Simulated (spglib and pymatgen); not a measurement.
The cell below is in an arbitrary setting: basis, origin, orientation and order of atoms are not standard.

```
CELL_PARAMETERS angstrom
     -4.45794     7.72137     0.00000
     13.37381    -7.72137    -3.57664
      0.00000     0.00000    -3.57664
ATOMIC_POSITIONS crystal
  Co 0.17882 0.57609 0.73531
  Co 0.83162 0.75519 0.55621
  Co 0.35792 0.06839 0.24301
  Co 0.68052 0.01759 0.79381
  Co 0.47342 0.36299 0.94841
  Co 0.53512 0.68709 0.12431
  Co 0.38122 0.20269 0.60871
  Co 0.06012 0.26289 0.04851
  Co 0.50982 0.50769 0.30371
  Co 0.29182 0.78919 0.52221
  Co 0.19292 0.86349 0.94791
  Co 0.89412 0.53619 0.27521
  Ho 0.86562 0.96913 0.34227
  Ho 0.86562 0.30246 0.50894
  P  0.68132 0.33939 0.97201
  P  0.04652 0.92809 0.88331
  P  0.86562 0.63579 0.67561
  P  0.38072 0.74719 0.06421
  P  0.16962 0.23209 0.57931
  P  0.57052 0.04429 0.26711
  P  0.34502 0.52369 0.78771
```

Problem. Reduce this cell to its standard setting and name the space group.

Solution. Hexagonal, point group -6, Pearson symbol hP21; the primitive cell holds 21 atoms. Sites, in one of the equivalent choices of origin:

Space group P-6 (No. 174); a = b = 8.916 Å, c = 3.577 Å, α = β = 90.00°, γ = 120.00°

| atom | site | symmetry | x | y | z |
|---|---|---|---|---|---|
| Ho | 1f | -6.. | 0.6667 | 0.3333 | 0.5000 |
| Ho | 1c | -6.. | 0.3333 | 0.6667 | 0.0000 |
| Co | 3j | m.. | 0.1534 | 0.2728 | 0.0000 |
| Co | 3k | m.. | 0.0513 | 0.6182 | 0.5000 |
| Co | 3k | m.. | 0.2277 | 0.0996 | 0.5000 |
| Co | 3j | m.. | 0.4326 | 0.0597 | 0.0000 |
| P | 1a | -6.. | 0.0000 | 0.0000 | 0.0000 |
| P | 3k | m.. | 0.1114 | 0.4037 | 0.5000 |
| P | 3j | m.. | 0.4085 | 0.2964 | 0.0000 |

The structure is the DFT-relaxed one (GGA, GGA+U or r2SCAN) of Materials Project entry mp-3706. Analysis: spglib and pymatgen, 0.01 Å.
